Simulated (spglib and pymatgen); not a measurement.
Space group P6₃/mmc (No. 194); a = b = 9.991 Å, c = 3.717 Å, α = β = 90.00°, γ = 120.00°

| atom | site | symmetry | x | y | z |
|---|---|---|---|---|---|
| Ho | 2d | -6m2 | 0.6667 | 0.3333 | 0.2500 |
| Br | 6h | mm2 | 0.2123 | 0.4246 | 0.2500 |

**Question.** How many optical modes are there at Γ, of which symmetry, and which show in IR and Raman spectra?

**Answer.** Point group 6/mmm, 8 atoms in the primitive cell, 24 modes. Γ = A1g + A2g + 2B1g + E1g + 3E2g + 2A2u + B1u + B2u + 3E1u + E2u. Acoustic: A2u + E1u. IR active: A2u + 2E1u. Raman active: A1g + E1g + 3E2g. Silent: A2g + 2B1g + B1u + B2u + E2u. (Labels as in phonopy's character tables, standard setting.)

The structure is the DFT-relaxed one (GGA, GGA+U or r2SCAN) of Materials Project entry mp-977375. (spglib and pymatgen; tolerance 0.01 Å.)
